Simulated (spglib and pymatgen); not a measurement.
## CeCoC2 in Cc

Space group Cc (No. 9); a = 5.324 Å, b = 5.337 Å, c = 7.356 Å, α = 90.00°, β = 101.34°, γ = 90.00°

```tsv
atom	site	symmetry	x	y	z
Ce	4a	1	0.0004	0.0687	0.0005
Co	4a	1	0.0562	0.5703	0.1953
C	4a	1	0.4817	0.0762	0.9274
C	4a	1	0.3282	0.1821	0.7738
```

### Question
Generate every atomic position in the conventional cell.

### Answer
16 atoms, in fractional coordinates:

```json
[
 {"atom": "Ce", "x": "0.0004", "y": "0.0687", "z": "0.0005"},
 {"atom": "Ce", "x": "0.0004", "y": "0.9313", "z": "0.5005"},
 {"atom": "Ce", "x": "0.5004", "y": "0.4313", "z": "0.5005"},
 {"atom": "Ce", "x": "0.5004", "y": "0.5687", "z": "0.0005"},
 {"atom": "Co", "x": "0.0562", "y": "0.4297", "z": "0.6953"},
 {"atom": "Co", "x": "0.0562", "y": "0.5703", "z": "0.1953"},
 {"atom": "Co", "x": "0.5562", "y": "0.0703", "z": "0.1953"},
 {"atom": "Co", "x": "0.5562", "y": "0.9297", "z": "0.6953"},
 {"atom": "C", "x": "0.4817", "y": "0.0762", "z": "0.9274"},
 {"atom": "C", "x": "0.4817", "y": "0.9238", "z": "0.4274"},
 {"atom": "C", "x": "0.9817", "y": "0.4238", "z": "0.4274"},
 {"atom": "C", "x": "0.9817", "y": "0.5762", "z": "0.9274"},
 {"atom": "C", "x": "0.3282", "y": "0.1821", "z": "0.7738"},
 {"atom": "C", "x": "0.3282", "y": "0.8179", "z": "0.2738"},
 {"atom": "C", "x": "0.8282", "y": "0.3179", "z": "0.2738"},
 {"atom": "C", "x": "0.8282", "y": "0.6821", "z": "0.7738"}
]
```

Structure: Materials Project mp-20753, relaxed with DFT. By spglib and pymatgen, symprec 0.01 Å.
